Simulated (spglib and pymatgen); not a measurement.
Space group Pnma (No. 62); a = 10.2860 Å, b = 11.7638 Å, c = 14.4123 Å, α = β = γ = 90.00°

| atom | site | symmetry | x | y | z |
|---|---|---|---|---|---|
| Cs | 8d | 1 | 0.4472 | 0.0119 | 0.1759 |
| Cs | 4c | .m. | 0.0925 | 0.2500 | 0.9509 |
| Cu | 4c | .m. | 0.2392 | 0.2500 | 0.3738 |
| Cu | 4c | .m. | 0.2136 | 0.2500 | 0.5437 |
| I | 4c | .m. | 0.1605 | 0.2500 | 0.2090 |
| I | 4c | .m. | 0.0342 | 0.7500 | 0.4872 |
| I | 4c | .m. | 0.2043 | 0.7500 | 0.2118 |
| I | 8d | 1 | 0.3076 | 0.0623 | 0.4496 |

### Question
Generate every atomic position in the conventional cell.

### Answer
40 atoms, in fractional coordinates:

| atom | x | y | z |
|---|---|---|---|
| Cs | 0.0528 | 0.5119 | 0.6759 |
| Cs | 0.0528 | 0.9881 | 0.6759 |
| Cs | 0.4472 | 0.0119 | 0.1759 |
| Cs | 0.4472 | 0.4881 | 0.1759 |
| Cs | 0.5528 | 0.5119 | 0.8241 |
| Cs | 0.5528 | 0.9881 | 0.8241 |
| Cs | 0.9472 | 0.0119 | 0.3241 |
| Cs | 0.9472 | 0.4881 | 0.3241 |
| Cs | 0.0925 | 0.2500 | 0.9509 |
| Cs | 0.4075 | 0.7500 | 0.4509 |
| Cs | 0.5925 | 0.2500 | 0.5491 |
| Cs | 0.9075 | 0.7500 | 0.0491 |
| Cu | 0.2392 | 0.2500 | 0.3738 |
| Cu | 0.2608 | 0.7500 | 0.8738 |
| Cu | 0.7392 | 0.2500 | 0.1262 |
| Cu | 0.7608 | 0.7500 | 0.6262 |
| Cu | 0.2136 | 0.2500 | 0.5437 |
| Cu | 0.2864 | 0.7500 | 0.0437 |
| Cu | 0.7136 | 0.2500 | 0.9563 |
| Cu | 0.7864 | 0.7500 | 0.4563 |
| I | 0.1605 | 0.2500 | 0.2090 |
| I | 0.3395 | 0.7500 | 0.7090 |
| I | 0.6605 | 0.2500 | 0.2910 |
| I | 0.8395 | 0.7500 | 0.7910 |
| I | 0.0342 | 0.7500 | 0.4872 |
| I | 0.4658 | 0.2500 | 0.9872 |
| I | 0.5342 | 0.7500 | 0.0128 |
| I | 0.9658 | 0.2500 | 0.5128 |
| I | 0.2043 | 0.7500 | 0.2118 |
| I | 0.2957 | 0.2500 | 0.7118 |
| I | 0.7043 | 0.7500 | 0.2882 |
| I | 0.7957 | 0.2500 | 0.7882 |
| I | 0.1924 | 0.5623 | 0.9496 |
| I | 0.1924 | 0.9377 | 0.9496 |
| I | 0.3076 | 0.0623 | 0.4496 |
| I | 0.3076 | 0.4377 | 0.4496 |
| I | 0.6924 | 0.5623 | 0.5504 |
| I | 0.6924 | 0.9377 | 0.5504 |
| I | 0.8076 | 0.0623 | 0.0504 |
| I | 0.8076 | 0.4377 | 0.0504 |

The structure is the DFT-relaxed one (GGA, GGA+U or r2SCAN) of Materials Project entry mp-23481. Analysis: spglib and pymatgen, 0.01 Å.
